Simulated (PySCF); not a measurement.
Proton-shift isomers of CC(=O)CC#N. Isolated molecules, 0 K electronic values unless said otherwise. One relaxed conformer stands for each flexible species; it need not be the lowest. Strings in code marks are SMILES.

Level of theory: TPSSh-D3(BJ)/def2-TZVP // CAM-B3LYP-D3(BJ)/def2-TZVP (PySCF 2.14.0). Excitations are Tamm–Dancoff values on a coarser integration grid. The basis has no diffuse functions, so Rydberg states are missing or too high.

```
species           T1 excitation (TDA) (eV)  HOMO (eV)
----------------  ------------------------  ---------
`CC(=O)CC#N`                             ?      -7.12
`C(#N)CC(O)=C`                        4.39      -6.65
`C(=C/C#N)(/O)C`                      3.80      -6.67
`C/C(O)=C\C#N`                           ?      -6.52
```

Question: What belongs in the gaps?

Answer: 
- `CC(=O)CC#N`, T1 excitation (TDA) (eV): 3.95
- `C/C(O)=C\C#N`, T1 excitation (TDA) (eV): 3.73
